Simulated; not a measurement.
CCl$_{2}$F$_{2}$, charge -1, doublet, at the geometry of the source list (a state made from the parent by changing its charge; the spin is typed, not shown lowest) (a gas-phase anion, which may not be bound at this level). Base run: HF/STO-3G run with an electronic-structure code.

Geometry (Å):
```xyz
5

F     -0.0637    -0.9259    -1.0221
C     -0.0073    -0.0800     0.0041
F     -0.0946    -0.8135     1.1114
Cl    -1.3730     1.0408    -0.0747
Cl     1.5387     0.7786    -0.0187
```
Charge -1, spin multiplicity 2.
Orbitals are unrestricted.
All else is at the program's defaults.
Base energy -1142.39678 Eh.

The base run was repeated with changes; each row names its change, and settings that it needs were set with it.

| change | ΔE vs base (mEh) |
|---|---|
| base | 0.000 |
| accuracy = high | -0.013 |
| forces = on | 0.000 |
| fitting.mean_field = def2-universal-JKFIT | -0.661 |
| point_charge = charge:1.0 position_ang:3.9818, -0.5067, 2.492 | -115.5 |
| lower_state_search = off | 0.000 |
| nuclear_model = gaussian | 0.594 |
| point_charge = charge:0.5 position_ang:-2.5861, 3.2027, -2.3187 | -64.431 |
| point_charge = charge:-1.0 position_ang:3.5505, 3.0602, 0.5925 | 128.6 |
| lower_state_search = light | 0.000 |
| lower_state_search = full | 0.000 |

A gas-phase anion may not be bound at this level; its values then depend on the basis.
